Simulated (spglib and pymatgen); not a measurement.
Space group Fm-3m (No. 225); a = 12.0440 Å, b = 12.0440 Å, c = 12.0440 Å, α = 90.00°, β = 90.00°, γ = 90.00°

```json
[
 {"atom": "Y", "site": "24e", "symmetry": "4m.m", "x": "0.0000", "y": "0.0000", "z": "0.2092"},
 {"atom": "Fe", "site": "4b", "symmetry": "m-3m", "x": "0.5000", "y": "0.5000", "z": "0.5000"},
 {"atom": "Fe", "site": "24d", "symmetry": "m.mm", "x": "0.0000", "y": "0.2500", "z": "0.2500"},
 {"atom": "Fe", "site": "32f", "symmetry": ".3m", "x": "0.3781", "y": "0.3781", "z": "0.3781"},
 {"atom": "Fe", "site": "32f", "symmetry": ".3m", "x": "0.1760", "y": "0.1760", "z": "0.1760"}
]
```

Primitive lattice vectors (Å):
```
0.0000  6.0220  6.0220
6.0220  0.0000  6.0220
6.0220  6.0220  0.0000
```

Problem. Compute the reciprocal basis b1, b2, b3 (a_i·b_j = 2π δ_ij).

Solution. rows in 1/Å:
```
-0.5217   0.5217   0.5217
 0.5217  -0.5217   0.5217
 0.5217   0.5217  -0.5217
```

Zone volume 0.5679 Å⁻³.

Problem. How many irreducible k-points remain of a Γ-centred 4×4×4 mesh, with time reversal?

Solution. 8 of 64.

Problem. Which high-symmetry points and path would a band plot use?

Solution. This is not unique; one that fits is the path of Hinuma et al. (seekpath, lattice type cF2): Γ–X, X–U, K–Γ, Γ–L, L–W, W–X.

| point | k1 | k2 | k3 |
|---|---|---|---|
| Γ | 0.0000 | 0.0000 | 0.0000 |
| X | 0.5000 | 0.0000 | 0.5000 |
| U | 0.6250 | 0.2500 | 0.6250 |
| K | 0.3750 | 0.3750 | 0.7500 |
| L | 0.5000 | 0.5000 | 0.5000 |
| W | 0.5000 | 0.2500 | 0.7500 |

Structure: Materials Project mp-30641, relaxed with DFT. By spglib and pymatgen, symprec 0.01 Å.
